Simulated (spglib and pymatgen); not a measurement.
```
Tl(Cu3S2)2
1.0
   -1.96290     1.96290    12.05662
    1.96290    -1.96290    12.05662
    1.96290     1.96290   -12.05662
Tl Cu S
1 6 4
Direct
  0.00000   0.00000   0.00000
  0.75000   0.25000   0.50000
  0.25000   0.75000   0.50000
  0.87069   0.37069   0.50000
  0.12931   0.62931   0.50000
  0.37069   0.87069   0.50000
  0.62931   0.12931   0.50000
  0.41903   0.41903   0.00000
  0.58097   0.58097   0.00000
  0.19447   0.19447   0.00000
  0.80553   0.80553   0.00000
```

Question: Compute the reciprocal basis b1, b2, b3 (a_i·b_j = 2π δ_ij).

Answer: rows in 1/Å:
```
0.0000  1.6005  0.2606
1.6005  0.0000  0.2606
1.6005  1.6005  0.0000
```

Zone volume 1.335 Å⁻³.

Question: How many irreducible k-points remain of a Γ-centred 8×8×8 mesh, with time reversal?

Answer: 59 of 512.

Structure: Materials Project mp-557929, relaxed with DFT. Analysis: spglib and pymatgen, 0.01 Å.
